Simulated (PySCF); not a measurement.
Gas-phase reaction: H2Se + 2 C4H6 (butadiene) ⇌ Se(CH3)2 + 2 C3H4 (allene)

Method: PySCF energies plus ideal-gas RRHO corrections (1 bar). † marks an energy on the PBE0/def2-TZVP geometry and frequencies; other levels use their own. MP2 freezes the core. All species are closed-shell singlets. B3LYP is the form with VWN-RPA correlation. Se: all electrons, no relativistic terms. MP2 isn't extrapolated to the basis-set limit; its ΔH°(298 K) is 159.6 kJ in def2-SVP and 125.5 kJ in def2-TZVPP. The harmonic model lacks anharmonicity and excited electronic states, which grow with temperature; levels with a mode under 35 cm⁻¹ are left out. Internal rotation in C4H6 (butadiene), Se(CH3)2 is treated as a harmonic vibration of one conformer, which makes the entropy rough.

ΔH° and ΔS° at 298 K: B3LYP/def2-TZVP† 115 kJ, 12 J/K; HF/def2-TZVP† 138 kJ, 12 J/K; M06-2X/def2-TZVP† 104 kJ, 12 J/K; MP2/def2-TZVPP† 125 kJ, 12 J/K; PBE/def2-SVP 125 kJ, 15 J/K.

Question: With the heat capacities included, give log10 K (1 bar) at 500, 600, 1000, 1800, 2000 K from B3LYP/def2-TZVP†, HF/def2-TZVP†, M06-2X/def2-TZVP†, MP2/def2-TZVPP†, PBE/def2-SVP.

Answer: 
```csv
T (K),B3LYP/def2-TZVP†,HF/def2-TZVP†,M06-2X/def2-TZVP†,MP2/def2-TZVPP†,PBE/def2-SVP
500,-11.4,-13.7,-10.2,-12.4,-12.3
600,-9.3,-11.3,-8.4,-10.2,-10.1
1000,-5.2,-6.4,-4.7,-5.8,-5.6
1800,-2.5,-3.2,-2.2,-2.8,-2.7
2000,-2.2,-2.8,-1.9,-2.4,-2.3
```
